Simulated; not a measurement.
**SiC (zinc blende, 3C), cut as (110) films, monohydride: gap against thickness**

Calculation: PBE (plane waves to 420 eV, PAW).

Model cells with vacuum, atoms relaxed in the symmetry of the start, in-plane lattice held; no spin polarisation, no spin-orbit coupling. t is the distance of the outer layers as cut. 9 of 14 runs at hand, spread evenly through the series. Cells whose bonds changed on relaxing and films under three layers or without a resolved gap are not counted.

```
cell       t (Å)  Kohn-Sham gap (eV)   fit  residual
---------  -----  ------------------  ----  --------
Si3C3H4     3.10                2.73  2.78     -0.05
Si5C5H4     6.19                2.08  2.06      0.02
Si6C6H4     7.74                2.03  1.91      0.12
Si9C9H4    12.39                1.68  1.69     -0.01
Si13C13H4  18.58                1.55  1.57     -0.02
Si15C15H4  21.68                1.51  1.54     -0.03
Si18C18H4  26.32                1.49  1.50     -0.01
Si27C27H4  40.26                1.42  1.44     -0.02
```

Least squares on these 8 rows with a + b/t gives a = 1.332, b = 4.478; the standard error (residuals over rows less coefficients) is 0.057 eV. It is the least of the forms tried; the others: a + b/t^1.5, 0.115 eV; a + b/t^2, 0.163 eV.

### Question
One run of the series is withheld: Si8C8H4, t (Å) 10.84. What does the fit predict for it, and what does the run give?

### Answer
The fit gives 1.74 eV; the run gives 1.82 eV. The fit is low by 0.08 eV, within twice its standard error.
